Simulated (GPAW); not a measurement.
Band structure of a (001) slab of BP (cut from a parent of space group no. 216; 8 atoms in the cell).

```
CELL_PARAMETERS angstrom
      3.21027     0.00000     0.00000
     -3.21027     3.21027     0.00000
      0.00000     0.00000    19.94500
ATOMIC_POSITIONS crystal
  B  0.94734 0.96648 0.47384
  B  0.02080 0.48987 0.34900
  B  0.00093 0.98394 0.69291
  B  0.01584 0.53127 0.58689
  P  0.50270 0.47931 0.41869
  P  0.53367 0.02380 0.30136
  P  0.47560 0.50403 0.64076
  P  0.50313 0.02129 0.53655
```

Level of theory: PBE, GPAW PAW datasets PBE (gpaw-data 1.0.1) (plane waves; GPAW).

Settings: mode = pw; ecut = 950 eV; xc = PBE; kpts = 6 5 1; mesh shift (steps) = 0 0 0; occupations.name = fermi-dirac; occupations.width = 0.1 eV; nbands = -16; convergence.forces = 0.001 eV/Å; symmetry.symmorphic = false; symmetry.tolerance = 0.0005; maxiter = 120; bandpath_npoints = 40.

The starting cell has typed, rounded lattice constants, without a prior relaxation at this level. The slab is cut from that crystal, and its faces are unrelaxed. Its atoms were displaced at random. Spin polarisation is off, though cut faces can carry moments; the slab shows no gap. The two faces of this cut differ, and no dipole correction was used.

Levels in eV from the Fermi level, bands 13 to 20:
| point | 13 | 14 | 15 | 16 | 17 | 18 | 19 | 20 |
|---|---|---|---|---|---|---|---|---|
| M | -4.13 | -4.02 | -1.78 | -1.07 | -0.56 | -0.01 | 2.14 | 2.46 |
| Γ | -1.25 | -0.90 | -0.27 | 0.25 | 1.21 | 1.50 | 1.83 | 2.55 |
| X | -1.52 | -1.37 | -0.46 | -0.23 | 2.77 | 2.90 | 3.39 | 4.01 |

Bands cross the Fermi level along this path, so the cell is metallic at this level.
